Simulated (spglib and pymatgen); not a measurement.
Consider the following.

```xyz
4
Lattice="3.8769 0.0000 0.0000 0.0000 3.8769 0.0000 0.0000 0.0000 3.8769" Properties=species:S:1:pos:R:3 pbc="T T T"
Zn     0.0000     0.0000     0.0000
Pd     0.0000     1.9385     1.9385
Pd     1.9385     0.0000     1.9385
Pd     1.9385     1.9385     0.0000
```

Question: Reduce this cell to its standard setting and name the space group.

Answer: Cubic, point group m-3m, Pearson symbol cP4, Cu3Au type structure; the primitive cell holds 4 atoms. Sites, in one of the equivalent choices of origin:

Space group Pm-3m (No. 221); a = 3.8769 Å, b = 3.8769 Å, c = 3.8769 Å, α = 90.00°, β = 90.00°, γ = 90.00°

```tsv
atom	site	symmetry	x	y	z
Zn	1a	m-3m	0.0000	0.0000	0.0000
Pd	3c	4/mm.m	0.0000	0.5000	0.5000
```

Structure: Materials Project mp-1187913, relaxed with DFT. Analysis: spglib and pymatgen, 0.01 Å.
